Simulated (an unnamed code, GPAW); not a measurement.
## Mg/Pd(100): simulated STM images

What would a tunnelling microscope show on Mg/Pd(100)?

Calculated with GPAW 26.7.0 and the unnamed code; unnamed-code plane waves; slab in vacuum with a dipole correction, relaxation; PAW set soft_1, in the first sound run; inputs show where later runs differ.

## Step 1: Starting point

The cell holds 5 atoms: 4 Pd and 1 Mg. Cell: a = 2.751 Å, b = 2.751 Å, c = 22.040 Å, α = 90.0°, β = 90.0°, γ = 90.0°. Vacuum lies along c.

## Step 2: Relaxation

Forces are removed first; all later runs use this geometry. The lowest 2 atoms are held at bulk positions and keep their forces.

The input, input.yaml:

```yaml
crystal:
  lattice:
    - [2.7506453788, 0.0, 0.0]
    - [0.0, 2.7506453788, 0.0]
    - [0.0, 0.0, 22.0396711773]
  atoms:
    - { symbol: Pd, position: [0.5, 0.5, 0.3176090942] }
    - { symbol: Pd, position: [0.0, 0.0, 0.4058590497] }
    - { symbol: Pd, position: [0.5, 0.5, 0.4941090052] }
    - { symbol: Pd, position: [0.0, 0.0, 0.5823589607] }
    - { symbol: Mg, position: [0.5, 0.5, 0.6823909058] }
kpoints:
  mp_grid: { grid: [11, 11, 1] }
hamiltonian:
  xc: pbe
  pseudopotentials: { kind: paw, paw: { folder: soft_1 } }
scf:
  occupations: { method: fermi_dirac, width: 0.1 }
efield:
  axis: 3
  dipole_correction: true
  ramp_width: 0.05
relax:
  f_tol: 0.02
  max_steps: 60
  constraints: [{ sites: [0, 1] }]
output:
  write_potential: true
  write_density: true
  volumetric_format: npy
```

On the command line:

```console
dft run input.yaml --threads 4 --pin off --max-ram 8192MiB --backend cpu --events-out ev --progress --plain --runs-dir out
```

Numbers of over 12 decimals in the logs are rounded to 6 here.

What it wrote:

```text
Engine: dft, x86_64-unknown-linux-gnu
Pseudopotentials: kind: paw
Pseudopotential: Pd, paw, valence charge 18, recommended cutoff 420 eV (normal), soft_1/Pd.paw
Pseudopotential: Mg, paw, valence charge 10, recommended cutoff 420 eV (normal), soft_1/Mg.paw
Functional definition: PBE
  parameter kappa = 0.804
  parameter beta = 0.066725
  exchange = pbe_x(kappa = kappa, mu = beta*pi^2/3)
  correlation = pbe_c(beta = beta)
Crystal: 5 atoms, lattice volume = 166.753 Å³
Basis set: ecut = 420 eV, 3333 PW (Γ), exchange–correlation on 40×40×300 points (8 copies of the dense FFT grid, shifted against one another)
Bands: 50, of which v1, the nominal top of the filled ones, is band 41 counted from 1 (40 counted from 0)
Symmetry: 8 space group operations
Space group: P4mm (ITA 99), of the structure as read, at distance tolerance 5.5e-5 Å
k-points: 21 of 121
Non-local potential: Pd, projectors of the file, l = 0: 2, l = 1: 2, l = 2: 2, l = 3: 1
Non-local potential: Mg, projectors of the file, l = 0: 3, l = 1: 2, l = 2: 1
PAW form: soft (Blöchl's): semilocal exchange-correlation on the pseudo side does not see the compensation charge
PAW one-centre angular grid: Pd, 590 points (default); XC on 64 Gauss nodes
PAW one-centre angular grid: Mg, 110 points (default); XC on 64 Gauss nodes
Initial density: superposition of atomic densities (neutral atoms: chi_scale 0, normalization atom)
Initial wavefunctions: pseudopotential atomic-orbital guess
Functional: x = pbe(κ = 0.804, μ = 0.219515), c = pbe(β = 0.066725)
SCF iter   1: F=—  HF=-29819.762491 eV  |F-HF|=—  |Δ(HF+E_count)|=         —  Δρ=1.12e-1  dr2=5.37e1  ethr=3.10e-3  p=-0.000 e·Å  D=-5.85e-7 V/Å  ΔV_dip=0.00 eV  dr2_dipole=1.00e1  V_vac-E_F(+/−)=2.73/2.73 eV  ⟨swp⟩=9.1  Hψ=4623  notcnv=0  defer=3
efield: sawtooth ramp at fractional position 0.9750 (placed from the atoms, in the widest stretch of the axis that holds none; the zero of the levels goes with the place), width 0.0500; the density the first Hamiltonian is built on has a dipole p = -0.000 e·Å; the dipole correction subtracts the counter field D = -5.85e-7 V/Å, which shifts the + side's vacuum level by +0.00 eV against the − side's; the planar-averaged density in the ramp window peaks in size at 5.8e-6 e/Å³
preconditioner: auto → LDOS  [metal: Δε(μ)=0.015 eV  Ē_g=6.035 eV  σ=0.100 eV  W_gap=0.04  n_scr=36 (ndim 8)  ℏωp=18.6 eV  f_vac=0.491  D(μ)=8.07/eV (n_scr^D=72)  β→1.0]
SCF iter   2: F=—  HF=-29820.082424 eV  |F-HF|=—  |Δ(HF+E_count)|=   3.20e-1  Δρ=1.16e-1  dr2=2.09e1  ethr=3.10e-3  p=0.034 e·Å  D=3.67e-2 V/Å  ΔV_dip=-0.81 eV  dr2_dipole=4.97e-1  V_vac-E_F(+/−)=3.71/4.52 eV  ⟨swp⟩=3.7  Hψ=2914  notcnv=0  defer=15
SCF iter   3: F=—  HF=-29814.831949 eV  |F-HF|=—  |Δ(HF+E_count)|=    5.25e0  Δρ=1.13e-2  dr2=6.64e-1  ethr=3.10e-3  p=0.044 e·Å  D=4.79e-2 V/Å  ΔV_dip=-1.05 eV  dr2_dipole=1.62e-1  V_vac-E_F(+/−)=3.79/4.84 eV  ⟨swp⟩=3.2  Hψ=2519  notcnv=0  defer=32
SCF iter   4: F=—  HF=-29814.833782 eV  |F-HF|=—  |Δ(HF+E_count)|=   1.83e-3  Δρ=3.71e-3  dr2=2.33e-1  ethr=8.09e-4  p=0.032 e·Å  D=3.47e-2 V/Å  ΔV_dip=-0.77 eV  dr2_dipole=2.65e-4  V_vac-E_F(+/−)=4.01/4.78 eV  ⟨swp⟩=2.7  Hψ=1678  notcnv=0  defer=25
SCF iter   5: F=—  HF=-29814.819036 eV  |F-HF|=—  |Δ(HF+E_count)|=   1.47e-2  Δρ=2.50e-3  dr2=3.04e-2  ethr=2.84e-4  p=0.041 e·Å  D=4.45e-2 V/Å  ΔV_dip=-0.98 eV  dr2_dipole=4.65e-3  V_vac-E_F(+/−)=4.03/5.01 eV  ⟨swp⟩=2.1  Hψ=1426  notcnv=0  defer=25
SCF iter   6: F=—  HF=-29814.818786 eV  |F-HF|=—  |Δ(HF+E_count)|=   2.50e-4  Δρ=1.01e-3  dr2=8.37e-3  ethr=3.70e-5  p=0.045 e·Å  D=4.88e-2 V/Å  ΔV_dip=-1.07 eV  dr2_dipole=3.74e-5  V_vac-E_F(+/−)=4.00/5.08 eV  ⟨swp⟩=2.0  Hψ=1252  notcnv=0  defer=25
SCF iter   7: F=—  HF=-29814.818436 eV  |F-HF|=—  |Δ(HF+E_count)|=   3.51e-4  Δρ=4.22e-4  dr2=8.45e-4  ethr=1.02e-5  p=0.046 e·Å  D=5.01e-2 V/Å  ΔV_dip=-1.10 eV  dr2_dipole=1.97e-4  V_vac-E_F(+/−)=3.99/5.10 eV  ⟨swp⟩=1.9  Hψ=1296  notcnv=0  defer=25
SCF iter   8: F=—  HF=-29814.818429 eV  |F-HF|=—  |Δ(HF+E_count)|=   7.44e-6  Δρ=1.56e-4  dr2=8.12e-5  ethr=1.03e-6  p=0.046 e·Å  D=5.04e-2 V/Å  ΔV_dip=-1.11 eV  dr2_dipole=1.30e-6  V_vac-E_F(+/−)=3.99/5.10 eV  ⟨swp⟩=1.7  Hψ=1211  notcnv=0  defer=25
SCF iter   9: F=—  HF=-29814.818438 eV  |F-HF|=—  |Δ(HF+E_count)|=   9.87e-6  Δρ=7.24e-5  dr2=1.48e-5  ethr=9.91e-8  p=0.046 e·Å  D=5.00e-2 V/Å  ΔV_dip=-1.10 eV  dr2_dipole=2.27e-7  V_vac-E_F(+/−)=3.99/5.09 eV  ⟨swp⟩=1.9  Hψ=1184  notcnv=0  defer=25
SCF iter  10: F=-29814.818433 eV  HF=-29814.818438 eV  |F-HF|=5.50e-6  |Δ(HF+E_count)|=  5.89e-10  Δρ=3.41e-5  dr2=6.31e-6  ethr=1.22e-8  p=0.046 e·Å  D=4.98e-2 V/Å  ΔV_dip=-1.10 eV  dr2_dipole=1.86e-8  V_vac-E_F(+/−)=3.99/5.09 eV  ⟨swp⟩=12.0  Hψ=8640  notcnv=0
SCF 1 converged in 10 iterations: F = -29814.818433 eV  dr2 = 6.31e-6
  greatest PAW one-centre occupation: 1.000 electrons in one spin orbital (limit 2), on the Mg atom at site 4 (counted from 0), in its partial waves of l = 0
relax step   1: F+E_penalty+E_count = -29814.81843290 eV  Δ(F+E_penalty+E_count) = +0.000e0 eV  max|allowed force component| = 1.365e0 eV/Å  Δτ_max = 0.0000 Å  (10 SCF iters, dr2 threshold 1.00e-5 eV, accepted)
Initial density: handed on by an earlier stage of this run
Initial wavefunctions: those handed on with the density
iter 1 solved again at ethr=3.41e-4 eV; its pass at ethr=3.10e-3 eV (dr2=2.79e-1 eV) is discarded
SCF iter   1: F=—  HF=-29815.104939 eV  |F-HF|=—  |Δ(HF+E_count)|=         —  Δρ=1.09e-2  dr2=2.52e-1  ethr=3.41e-4  p=0.046 e·Å  D=4.98e-2 V/Å  ΔV_dip=-1.10 eV  dr2_dipole=2.50e-2  V_vac-E_F(+/−)=4.01/5.11 eV  ⟨swp⟩=1.2  Hψ=4480  notcnv=0  defer=21
efield: sawtooth ramp at fractional position 0.9750 (handed on by an earlier solve), width 0.0500; the density the first Hamiltonian is built on has a dipole p = 0.046 e·Å; the dipole correction subtracts the counter field D = 4.98e-2 V/Å, which shifts the + side's vacuum level by -1.10 eV against the − side's; the planar-averaged density in the ramp window peaks in size at 5.0e-6 e/Å³
preconditioner: auto → LDOS  [metal: Δε(μ)=0.005 eV  Ē_g=6.953 eV  σ=0.100 eV  W_gap=0.01  n_scr=36 (ndim 8)  ℏωp=18.6 eV  f_vac=0.496  D(μ)=6.89/eV (n_scr^D=62)  β→1.0]
SCF iter   2: F=—  HF=-29815.079373 eV  |F-HF|=—  |Δ(HF+E_count)|=   2.56e-2  Δρ=6.11e-3  dr2=5.74e-2  ethr=3.07e-4  p=0.055 e·Å  D=5.93e-2 V/Å  ΔV_dip=-1.31 eV  dr2_dipole=3.74e-4  V_vac-E_F(+/−)=3.79/5.09 eV  ⟨swp⟩=2.0  Hψ=1941  notcnv=0  defer=22
SCF iter   3: F=—  HF=-29815.065426 eV  |F-HF|=—  |Δ(HF+E_count)|=   1.39e-2  Δρ=2.49e-3  dr2=2.49e-2  ethr=7.00e-5  p=0.054 e·Å  D=5.81e-2 V/Å  ΔV_dip=-1.28 eV  dr2_dipole=3.16e-4  V_vac-E_F(+/−)=3.82/5.10 eV  ⟨swp⟩=2.4  Hψ=1981  notcnv=0  defer=27
SCF iter   4: F=—  HF=-29815.061579 eV  |F-HF|=—  |Δ(HF+E_count)|=   3.85e-3  Δρ=7.17e-4  dr2=2.61e-3  ethr=3.04e-5  p=0.054 e·Å  D=5.82e-2 V/Å  ΔV_dip=-1.28 eV  dr2_dipole=1.68e-4  V_vac-E_F(+/−)=3.81/5.10 eV  ⟨swp⟩=2.0  Hψ=1602  notcnv=0  defer=27
SCF iter   5: F=—  HF=-29815.061396 eV  |F-HF|=—  |Δ(HF+E_count)|=   1.83e-4  Δρ=2.81e-4  dr2=1.12e-3  ethr=3.18e-6  p=0.054 e·Å  D=5.83e-2 V/Å  ΔV_dip=-1.28 eV  dr2_dipole=1.69e-4  V_vac-E_F(+/−)=3.81/5.10 eV  ⟨swp⟩=2.0  Hψ=1452  notcnv=0  defer=27
SCF iter   6: F=-29815.061297 eV  HF=-29815.061356 eV  |F-HF|=5.91e-5  |Δ(HF+E_count)|=   3.94e-5  Δρ=9.02e-5  dr2=4.59e-5  ethr=1.22e-7  p=0.054 e·Å  D=5.81e-2 V/Å  ΔV_dip=-1.28 eV  dr2_dipole=1.85e-5  V_vac-E_F(+/−)=3.81/5.09 eV  ⟨swp⟩=12.5  Hψ=10375  notcnv=0
SCF 2 converged in 6 iterations: F = -29815.061297 eV  dr2 = 4.59e-5
relax step   2: F+E_penalty+E_count = -29815.06129726 eV  Δ(F+E_penalty+E_count) = -2.429e-1 eV  max|allowed force component| = 7.244e-2 eV/Å  Δτ_max = 0.1916 Å  (6 SCF iters, dr2 threshold 1.00e-4 eV, accepted)
SCF iter   1: F=—  HF=-29815.062998 eV  |F-HF|=—  |Δ(HF+E_count)|=         —  Δρ=1.16e-3  dr2=3.70e-3  ethr=2.11e-5  p=0.054 e·Å  D=5.81e-2 V/Å  ΔV_dip=-1.28 eV  dr2_dipole=4.65e-4  V_vac-E_F(+/−)=3.82/5.10 eV  ⟨swp⟩=3.1  Hψ=2364  notcnv=0  defer=28
efield: sawtooth ramp at fractional position 0.9750 (handed on by an earlier solve), width 0.0500; the density the first Hamiltonian is built on has a dipole p = 0.054 e·Å; the dipole correction subtracts the counter field D = 5.81e-2 V/Å, which shifts the + side's vacuum level by -1.28 eV against the − side's; the planar-averaged density in the ramp window peaks in size at 5.2e-6 e/Å³
preconditioner: auto → LDOS  [metal: Δε(μ)=0.007 eV  Ē_g=6.903 eV  σ=0.100 eV  W_gap=0.02  n_scr=36 (ndim 8)  ℏωp=18.6 eV  f_vac=0.496  D(μ)=6.94/eV (n_scr^D=62)  β→1.0]
SCF iter   2: F=—  HF=-29815.062813 eV  |F-HF|=—  |Δ(HF+E_count)|=   1.86e-4  Δρ=7.16e-4  dr2=1.94e-3  ethr=4.52e-6  p=0.054 e·Å  D=5.90e-2 V/Å  ΔV_dip=-1.30 eV  dr2_dipole=3.20e-4  V_vac-E_F(+/−)=3.80/5.10 eV  ⟨swp⟩=2.0  Hψ=1863  notcnv=0  defer=28
SCF iter   3: F=—  HF=-29815.062458 eV  |F-HF|=—  |Δ(HF+E_count)|=   3.55e-4  Δρ=2.59e-4  dr2=3.77e-4  ethr=2.37e-6  p=0.054 e·Å  D=5.89e-2 V/Å  ΔV_dip=-1.30 eV  dr2_dipole=9.35e-7  V_vac-E_F(+/−)=3.80/5.10 eV  ⟨swp⟩=2.0  Hψ=1683  notcnv=0  defer=28
SCF iter   4: F=—  HF=-29815.062410 eV  |F-HF|=—  |Δ(HF+E_count)|=   4.81e-5  Δρ=9.46e-5  dr2=5.67e-5  ethr=4.60e-7  p=0.054 e·Å  D=5.89e-2 V/Å  ΔV_dip=-1.30 eV  dr2_dipole=4.23e-6  V_vac-E_F(+/−)=3.80/5.10 eV  ⟨swp⟩=2.1  Hψ=1462  notcnv=0  defer=28
SCF iter   5: F=—  HF=-29815.062476 eV  |F-HF|=—  |Δ(HF+E_count)|=   6.59e-5  Δρ=4.08e-5  dr2=1.68e-5  ethr=6.92e-8  p=0.054 e·Å  D=5.90e-2 V/Å  ΔV_dip=-1.30 eV  dr2_dipole=1.86e-6  V_vac-E_F(+/−)=3.80/5.10 eV  ⟨swp⟩=1.8  Hψ=1281  notcnv=0  defer=28
SCF iter   6: F=—  HF=-29815.062475 eV  |F-HF|=—  |Δ(HF+E_count)|=   4.18e-7  Δρ=1.50e-5  dr2=1.07e-6  ethr=2.05e-8  p=0.054 e·Å  D=5.90e-2 V/Å  ΔV_dip=-1.30 eV  dr2_dipole=4.13e-8  V_vac-E_F(+/−)=3.80/5.10 eV  ⟨swp⟩=1.6  Hψ=1142  notcnv=0  defer=28
SCF iter   7: F=—  HF=-29815.062475 eV  |F-HF|=—  |Δ(HF+E_count)|=   1.01e-8  Δρ=7.79e-6  dr2=2.25e-7  ethr=1.31e-9  p=0.054 e·Å  D=5.90e-2 V/Å  ΔV_dip=-1.30 eV  dr2_dipole=9.58e-9  V_vac-E_F(+/−)=3.80/5.10 eV  ⟨swp⟩=2.0  Hψ=1357  notcnv=0  defer=28
SCF iter   8: F=-29815.062475 eV  HF=-29815.062475 eV  |F-HF|=4.65e-8  |Δ(HF+E_count)|=   2.84e-8  Δρ=3.84e-6  dr2=5.64e-8  ethr=1.22e-10  p=0.054 e·Å  D=5.90e-2 V/Å  ΔV_dip=-1.30 eV  dr2_dipole=1.14e-10  V_vac-E_F(+/−)=3.80/5.10 eV  ⟨swp⟩=9.9  Hψ=7189  notcnv=0
SCF 3 converged in 8 iterations: F = -29815.062475 eV  dr2 = 5.64e-8
relax step   3: F+E_penalty+E_count = -29815.06247512 eV  Δ(F+E_penalty+E_count) = -1.178e-3 eV  max|allowed force component| = 1.991e-2 eV/Å  Δτ_max = 0.0161 Å  (8 SCF iters, accepted)
NSCF: frozen V_eff on 21 k-points
the band table was solved once a step of the walk had ended and its energy, with any forces and stress, was formed, with the checks that follow a solve (5348 applications of the Hamiltonian). They found nothing against the state; the energy, forces and stress were not computed again (output.eigenvalues in the input reference)
WARN: The output density's exchange-correlation potential varies sharply where the density is thin. Do not read a vacuum level from v_tot or v_xc, or from such a field of the output density. On a cell that repeats whose density bears no net charge and no dipole along the vacuum's axis use v_es (v_loc + v_h of the components); under efield.dipole_correction with no amplitude use v_es + v_field, which holds any externa [...]
SCF converged after 8 iterations
Free energy (F): -29815.062475 eV
Harris-Foulkes:  -29815.062475 eV  (|F-HF|=4.65e-8)
Internal energy: -29814.840101 eV  (E = F + TS)
E sigma→0 (E₀):  -29814.951288 eV
Entropy (-TS):   -0.222374 eV (-44.475 meV/atom)
Fermi energy:    5.422027 eV
Dipole field:    D = 0.058989 V/Å  (p = 0.054361 e·Å, saw-weighted, corrected)
Work function:   Φ+ = 3.7959 eV   Φ− = 5.0961 eV
Levels:          The Fermi level and band energies are counted from a zero that moves with the ramp; work functions are not
--- Per-component energies (eV) ---
  E_band       = -1930.007234
  E_kinetic    = 1866.393149
  E_local      = -108944.205078  (includes V_loc(G=0)·N_el)
  E_nonlocal   = 1678.741930
  E_hartree    = 52975.956438
  E_xc         = -579.876937
  E_vxc        = -733.851489  (∫ρ·V_xc dr)
  E_paw        = -15545.166547  (= ΣΔE_a)
  E_vpaw       = -1751.117209  (= ΣTr[D̂ρ^β])
  E_aug_tail   = 0.000790  (compensation charges beyond the density's cutoff)
  E_efield     = 0.001603  (sawtooth field / dipole correction)
  E_vefield    = 2.119014  (∫n·V_field dr)
  E_ewald      = 38733.314550
  E_smearing   = -0.222374  (= −TS)
  E_closure    = -0.000000  (closes the sum)
  Σ components = -29815.062475   (vs F -29815.062475, Δ=0.00e0)
--- Forces (eV/Å), atoms counted from 1 ---
  atom   1  Pd    -0.00000000     0.00000000    -0.19682132
  atom   2  Pd     0.00000000     0.00000000     0.20650408
  atom   3  Pd     0.00000000     0.00000000    -0.01991455
  atom   4  Pd    -0.00000000     0.00000000     0.00496123
  atom   5  Mg     0.00000000     0.00000000     0.00527762
  max |Σ_I F_I| component: 7.07e-6 eV/Å
--- Band table (eV; the first three rows and the last of 21) ---
  k-point 0: bands = [... 37 lower, 4.5460, 4.5460, 4.6448, 5.0509, 5.3772, 5.4185, 5.4185, 5.7746, ... 5 higher]
  k-point 1: bands = [... 37 lower, 4.3871, 4.5543, 4.7533, 4.9261, 5.1383, 5.2926, 5.4662, 6.2516, ... 5 higher]
  k-point 2: bands = [... 37 lower, 4.1648, 4.4687, 4.6397, 4.7699, 5.1967, 5.4263, 5.4742, 7.1010, ... 5 higher]
  k-point 20: bands = [... 37 lower, 5.6243, 5.7121, 5.9141, 7.7575, 8.6832, 9.4912, 10.5197, 10.6561, ... 5 higher]
--- Relaxed structure (3 steps of the walk, 3 accepted, 0 SCFs on fresh bases) ---
  F+E_penalty+E_count = -29815.06247512 eV   max|allowed force component| = 1.991e-2 eV/Å
  atoms:
    - { symbol: Pd, position: [0.5, 0.5, 0.3176090942] }
    - { symbol: Pd, position: [0.0, 0.0, 0.4058590497] }
    - { symbol: Pd, position: [0.5, 0.5, 0.497708] }
    - { symbol: Pd, position: [0.0, 0.0, 0.591654] }
    - { symbol: Mg, position: [0.5, 0.5, 0.674164] }
```

It took 9.4 s on 4 threads of Intel Xeon Platinum 8488C (Sapphire Rapids), shared host; peak memory 0.62 GiB; 35 s of CPU time.

Relaxation path:

```csv
step,energy less that of the first step (eV),largest force component (eV/Å)
1,0.0000,1.3654
2,-0.2429,0.0724
3,-0.2440,0.0199
```

The run keeps the 8 symmetry operations that it works with, so distortions that break them were not tested.

The atoms that moved most (Å):

```csv
atom,dx,dy,dz,length
Pd4,0.000,0.000,0.205,0.205
Mg5,0.000,0.000,-0.181,0.181
Pd3,0.000,0.000,0.079,0.079
```

Final coordinates:

```xyz
5
Lattice="2.7506 0.0000 0.0000 0.0000 2.7506 0.0000 0.0000 0.0000 22.0397" Properties=species:S:1:pos:R:3
Pd    1.3753    1.3753    7.0000
Pd    0.0000    0.0000    8.9450
Pd    1.3753    1.3753   10.9693
Pd    0.0000    0.0000   13.0399
Mg    1.3753    1.3753   14.8583
```

This step gave:

* free energy: -29815.0625 eV
* smearing term TS: 0.2224 eV
* symmetry operations: 8
* upper work function: 3.796 eV
* lower work function: 5.096 eV
* dipole along the normal: 0.05436 e·Å
* dipole field: 0.05899 V/Å
* vacuum level above: 9.218 eV
* vacuum level below: 10.52 eV

The electrostatic potential energy of an electron (with the applied field's), less the Fermi level, planar mean by z:

```csv
z (Å),"electrostatic potential energy of an electron (with the applied field's), less the Fermi level, planar mean (eV)"
0.0,4.45
0.5,5.02
1.0,5.10
1.5,5.10
2.0,5.10
2.5,5.10
3.0,5.09
3.5,5.09
4.0,5.08
4.5,5.04
5.0,4.88
5.5,4.26
6.0,1.74
6.5,-8.37
7.0,-15.7
7.5,-8.66
8.0,-1.51
8.5,-10.1
9.0,-15.7
9.5,-7.53
10.0,-0.648
10.5,-9.38
11.0,-15.8
11.5,-8.05
12.0,-0.468
12.5,-7.98
13.0,-16.0
13.5,-10.5
14.0,-2.94
14.5,-10.6
15.0,-15.3
15.5,-4.64
16.0,0.557
16.5,2.56
17.0,3.36
17.5,3.65
18.0,3.74
18.5,3.78
19.0,3.79
19.5,3.79
20.0,3.80
20.5,3.80
21.0,3.80
21.5,3.84
```

The valence density, planar mean oscillates, so the rows of the table below give means over windows of 1.98 Å about each position, cut where the curve ends. Its maxima inside the range that stand out by 2 % of the span (Å: e/Å³): 7.1: 2.27, 9.0: 2.30, 11.0: 2.28, 13.1: 2.30, 14.8: 1.78. Its minima: 7.9: 0.369, 10.0: 0.321, 12.0: 0.296, 14.1: 0.252.

The valence density, planar mean by z; means over each step:

```csv
z (Å),"valence density, planar mean (e/Å³)"
2.97,1.0e-4
4.95,0.0225
6.93,1.17
8.91,1.20
10.89,1.19
12.87,1.19
14.85,0.673
16.83,0.0212
18.81,4.6e-4
20.79,5.9e-6
```

The relaxation lowered the energy of the cell by 0.244 eV.

(Part 1 of 2 ends here.)

[Logs are printed without paths, hosts, clocks, repeated set-up lines and the standing remarks that a program may print on its own settings, such as how far it seeks lower states.]

[Hosts, paths, dates, database ids (printed as entryN), source tags and the programs' standing remarks are cut or masked in the printed files.]
